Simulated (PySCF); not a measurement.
All values below come from TPSSh-D3(BJ)/def2-TZVPD // CAM-B3LYP-D3(BJ)/def2-TZVPD run with PySCF. Isolated molecules, 0 K electronic values unless said otherwise. One relaxed conformer stands for a flexible species; it need not be the lowest. 

Reference species (SMILES): `CC(C)[SiH2][O-]` (C–C–Si–O torsion 62°) (charge -1, multiplicity 1).

```
Property     Value
--------  --------
HOMO      -0.67 eV
```

Changed species: `[SiH2](C#C)[O-]` (X = ethynyl, proton removed; the reference has X = isopropyl, proton removed).

Give the shifts of the HOMO.

the HOMO falls by 0.23 eV, to -0.90 eV.
